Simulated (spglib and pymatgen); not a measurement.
# YTm3 structure problem

An unreduced description of a crystal follows.

```
YTm3
1.0
    7.19084     0.00000     0.00000
   -3.59542     6.22745    -5.53092
    3.59542     6.22745     0.00000
Tm Y
6 2
Direct
  0.92456   0.25058   0.00388
  0.58985   0.75058   0.66917
  0.08571   0.75058   0.17330
  0.42043   0.25058   0.00388
  0.58985   0.75058   0.17330
  0.42043   0.25058   0.50801
  0.92180   0.25058   0.50526
  0.08847   0.75058   0.67193
```

Reduce this cell to its standard setting and name the space group.

Hexagonal, point group 6/mmm, Pearson symbol hP8; the primitive cell holds 8 atoms. Sites, in one of the equivalent choices of origin:

Space group P6₃/mmc (No. 194); a = b = 7.191 Å, c = 5.531 Å, α = β = 90.00°, γ = 120.00°

```tsv
atom	site	symmetry	x	y	z
Y	2d	-6m2	0.6667	0.3333	0.2500
Tm	6h	mm2	0.1653	0.3306	0.2500
```

Coordinates from mp-1187880 of the Materials Project (computed, not measured). Analysis: spglib and pymatgen, 0.01 Å.
